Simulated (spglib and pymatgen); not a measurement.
**LuIO in P4/nmm**

```cif
data_I2Lu2O2
_chemical_formula_sum 'Lu2 I2 O2'
_space_group_name_H-M_alt 'P4/nmm :1'
_space_group_IT_number 129
_space_group_name_Hall 'P 4ab 2ab -1ab'
_cell_length_a 3.83829
_cell_length_b 3.83829
_cell_length_c 9.34551
_cell_angle_alpha 90.000
_cell_angle_beta 90.000
_cell_angle_gamma 90.000
loop_
_space_group_symop_operation_xyz
  'x, y, z'
  '-y+1/2, x+1/2, z'
  '-x, -y, z'
  'y+1/2, -x+1/2, z'
  'x+1/2, -y+1/2, -z'
  '-y, -x, -z'
  '-x+1/2, y+1/2, -z'
  'y, x, -z'
  '-x+1/2, -y+1/2, -z'
  'y, -x, -z'
  'x+1/2, y+1/2, -z'
  '-y, x, -z'
  '-x, y, z'
  'y+1/2, x+1/2, z'
  'x, -y, z'
  '-y+1/2, -x+1/2, z'
loop_
_atom_site_label
_atom_site_type_symbol
_atom_site_symmetry_multiplicity
_atom_site_Wyckoff_symbol
_atom_site_fract_x
_atom_site_fract_y
_atom_site_fract_z
_atom_site_occupancy
Lu1 Lu 2 c 0.00000 0.50000 0.38926 1
I1 I 2 c 0.50000 0.00000 0.18508 1
O1 O 2 b 0.50000 0.50000 0.50000 1
```

Describe the stacking of atomic layers parallel to (100) and the surface mesh of an ideal cut.

Surface mesh 3.838 Å × 9.346 Å, angle 90.0°, area 35.87 Å². The stacking repeats (up to a lateral shift) every 3.838 Å. Layers (atoms within 0.1 Å grouped), per mesh:

| layer | height (Å) | atoms | gap to next (Å) |
|---|---|---|---|
| 1 | 0.00 | I Lu O | 1.92 |
| 2 | 1.92 | I Lu O | 1.92 |

Structure: Materials Project mp-973585, relaxed with DFT. (spglib and pymatgen; tolerance 0.01 Å.)
